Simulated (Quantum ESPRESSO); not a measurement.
Input and output of a self-consistent single point for BaF₂ (I4mm, 3 atoms in the cell) (Quantum ESPRESSO).

Computed with PBE, PSlibrary PAW (PBE) pseudopotentials (plane waves; Quantum ESPRESSO 7.5).

```xyz
3
Lattice="0.0000 3.0907 3.0907 3.0907 0.0000 3.0907 3.0907 3.0907 0.0000" Properties=species:S:1:pos:R:3 pbc="T T T"
Ba     0.0000     0.0000     0.0500
F      1.5454     1.5454     1.5454
F      4.6361     4.6361     4.6361
```

Reference input (self-consistent single point, DFT, PBE, plane waves, PSlibrary PAW (PBE) pseudopotentials): ecutwfc = 55 Ry; ecutrho = 330 Ry; occupations = smearing; smearing = fd; degauss = 0.000734986 Ry; potentials = {Ba: Ba.pbe-spn-kjpaw_psl.1.0.0.UPF, F: F.pbe-n-kjpaw_psl.1.0.0.UPF}; K_POINTS = automatic 3 3 3 0 0 0; conv_thr = 1e-10 Ry; mixing_beta = 0.3. This run's input differs from it in these lines:

```diff
@@ -12,4 +12,4 @@
  ntyp = 2,
- ecutwfc = 55,
- ecutrho = 330,
+ ecutwfc = 50,
+ ecutrho = 300,
  occupations = 'smearing',
```

Output (repeated stretches shortened):

```
     Self-consistent Calculation

     iteration #  1     ecut=    50.00 Ry     beta= 0.30

     total energy              =    -555.38890886 Ry
     estimated scf accuracy    <       0.43444821 Ry

     iteration #  2     ecut=    50.00 Ry     beta= 0.30

     total energy              =    -555.44536714 Ry
     estimated scf accuracy    <       0.03444029 Ry

     iteration #  3     ecut=    50.00 Ry     beta= 0.30

     total energy              =    -555.44908783 Ry
     estimated scf accuracy    <       0.01212017 Ry

   [... 18 blocks of this kind left out ...]

     iteration # 22     ecut=    50.00 Ry     beta= 0.30

     total energy              =    -555.45025598 Ry
     estimated scf accuracy    <          2.2E-10 Ry

     iteration # 23     ecut=    50.00 Ry     beta= 0.30
     End of self-consistent calculation

     the Fermi energy is     6.1621 ev

!    total energy              =    -555.45025598 Ry
     estimated scf accuracy    <          3.3E-11 Ry
     smearing contrib. (-TS)   =       0.00000000 Ry
     internal energy E=F+TS    =    -555.45025598 Ry

     convergence has been achieved in  23 iterations

     Forces acting on atoms (cartesian axes, Ry/au):

     atom    1 type  1   force =     0.00000000    0.00000000   -0.00730092
     atom    2 type  2   force =     0.00000000    0.00000000    0.00365046
     atom    3 type  2   force =    -0.00000000    0.00000000    0.00365046

     Total force =     0.008942     Total SCF correction =     0.000001

          total   stress  (Ry/bohr**3)                   (kbar)     P=       22.99
   0.00015706   0.00000000  -0.00000000           23.10        0.00       -0.00
   0.00000000   0.00015706  -0.00000000            0.00       23.10       -0.00
  -0.00000000  -0.00000000   0.00015467           -0.00       -0.00       22.75

   JOB DONE.
```

The run converged in 23 iterations. Against the reference run the free energy goes up by 4.3 meV/atom, the pressure goes from 2.11 to 2.30 GPa, the largest force stays at 0.188 eV/Å and the gap on the mesh stays at 6.900 eV.

The starting cell has typed, rounded lattice constants, without a prior relaxation at this level. Its lattice was rescaled by up to half a per cent. One atom was moved a little off its site on purpose.

Cost on one core of a shared machine: roughly 40 s.
